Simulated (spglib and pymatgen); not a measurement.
```
CELL_PARAMETERS angstrom
     -1.97513     1.97513     8.74393
      1.97513    -1.97513     8.74393
      1.97513     1.97513    -8.74393
ATOMIC_POSITIONS crystal
  Zr 0.88155 0.88155 0.00000
  Zr 0.11845 0.11845 0.00000
  Ga 0.00000 0.50000 0.50000
  Ga 0.50000 0.00000 0.50000
  Ga 0.75000 0.25000 0.50000
  Ga 0.25000 0.75000 0.50000
  Ga 0.62389 0.62389 0.00000
  Ga 0.37611 0.37611 0.00000
```

### Question
Compute the reciprocal basis b1, b2, b3 (a_i·b_j = 2π δ_ij).

### Answer
rows in 1/Å:
```
0.0000  1.5906  0.3593
1.5906  0.0000  0.3593
1.5906  1.5906  0.0000
```

Zone volume 1.818 Å⁻³.

### Question
How many irreducible k-points remain of a Γ-centred 8×8×8 mesh, with time reversal?

### Answer
59 of 512.

### Question
Give a standard band path and its points in this reciprocal basis.

### Answer
One answer among several that fit: the path of Hinuma et al. (seekpath, lattice type tI2): Γ–X, X–P, P–N, N–Γ, Γ–M, M–S, S_0–Γ, X–R, G–M.

| point | k1 | k2 | k3 |
|---|---|---|---|
| Γ | 0.0000 | 0.0000 | 0.0000 |
| X | 0.0000 | 0.0000 | 0.5000 |
| P | 0.2500 | 0.2500 | 0.2500 |
| N | 0.0000 | 0.5000 | 0.0000 |
| M | 0.5000 | 0.5000 | -0.5000 |
| S | 0.2628 | 0.7372 | -0.2628 |
| S_0 | -0.2628 | 0.2628 | 0.2628 |
| R | -0.0255 | 0.0255 | 0.5000 |
| G | 0.5000 | 0.5000 | -0.0255 |

The structure is the DFT-relaxed one (GGA, GGA+U or r2SCAN) of Materials Project entry mp-1080001. Worked out with spglib and pymatgen to 0.01 Å.
